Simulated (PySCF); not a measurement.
Computed shifts of a molecule C2H6O2Si2, PySCF with B3LYP/pcSseg-1, GIAO, gas phase, equivalent atoms averaged, in ppm (number of nuclei): ¹³C: 244.1 (1), 40.5 (1). ²⁹Si: -8.9 (1), -48.0 (1). ¹H: 5.69 (1), 5.51 (1), 5.06 (1), 4.80 (1), 2.45 (1), 2.20 (1). References: ¹⁷O against H2O (σ = 333.8 ppm); ¹³C against TMS (σ = 181.3 ppm); ²⁹Si against TMS (σ = 338.7 ppm); ¹H against TMS (σ = 31.68 ppm), references at their B3LYP-D3(BJ)/def2-TZVP geometries, non-relativistic. Geometry: PBE0-D3(BJ)/def2-SVP. One conformer was computed; it need not be the lowest.

Question: Which molecule gave these data?
(A) O=C1CO[SiH2][SiH2]1
(B) O=C1C[SiH2]O[SiH2]1
(C) C1=CO[SiH2][SiH2]O1
(D) O[Si@]1([SiH3])C=CO1

Answer: B, O=C1C[SiH2]O[SiH2]1
